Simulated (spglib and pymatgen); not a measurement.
V$_{3}$Sn: a form to analyse

```yaml
crystal:
  lattice:
    - [4.93859, 0.00000, 0.00000]
    - [0.00000, 4.93859, 0.00000]
    - [0.00000, 0.00000, 4.93859]
  atoms:
    - { symbol: V, position: [0.50000, 0.25000, 0.00000] }
    - { symbol: V, position: [0.50000, 0.75000, 0.00000] }
    - { symbol: V, position: [0.25000, 0.00000, 0.50000] }
    - { symbol: V, position: [0.75000, 0.00000, 0.50000] }
    - { symbol: V, position: [0.00000, 0.50000, 0.25000] }
    - { symbol: V, position: [0.00000, 0.50000, 0.75000] }
    - { symbol: Sn, position: [0.50000, 0.50000, 0.50000] }
    - { symbol: Sn, position: [0.00000, 0.00000, 0.00000] }
```

### Question
Give the reciprocal lattice vectors (with 2π) and the volume of the Brillouin zone.

### Answer
rows in 1/Å:
```
1.2723  0.0000  0.0000
0.0000  1.2723  0.0000
0.0000  0.0000  1.2723
```

Zone volume 2.059 Å⁻³.

### Question
Reduce the Γ-centred 6×6×6 Monkhorst–Pack mesh by symmetry and time reversal: how many points are left?

### Answer
20 of 216.

The structure is the DFT-relaxed one (GGA, GGA+U or r2SCAN) of Materials Project entry mp-21342. Analysis: spglib and pymatgen, 0.01 Å.
